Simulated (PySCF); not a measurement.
Gas-phase reaction: B2H6 + 2 BH + 2 Cl2 ⇌ 4 BH2Cl

Computed with PySCF and rigid-rotor harmonic-oscillator thermochemistry at 1 bar. † marks an energy on the PBE0/def2-TZVP geometry and frequencies; other levels use their own. CCSD(T) freezes the core. 6-31G* has spherical d functions here. All species are closed-shell singlets. B3LYP is the form with VWN-RPA correlation. BH2Cl: computed as isolated molecules; such fragments, hydroxides, amides, oligomers or adducts are transient or little studied in the gas. CCSD(T) isn't extrapolated to the basis-set limit.

```csv
level,"ΔH°(298 K), kJ"
B3LYP/6-31G*,-1335
B3LYP/def2-TZVP†,-1270
CCSD(T)/def2-SVP†,-1318
HF/6-31G*,[?]
HF/def2-TZVP†,-1295
M06-2X/def2-TZVP†,[?]
PBE/def2-SVP,[?]
PBE0/def2-SVP†,[?]
```

### Question
Fill in the missing entries.

### Answer

- HF/6-31G*, ΔH°(298 K), kJ: -1377
- M06-2X/def2-TZVP†, ΔH°(298 K), kJ: -1277
- PBE/def2-SVP, ΔH°(298 K), kJ: -1330
- PBE0/def2-SVP†, ΔH°(298 K), kJ: -1364
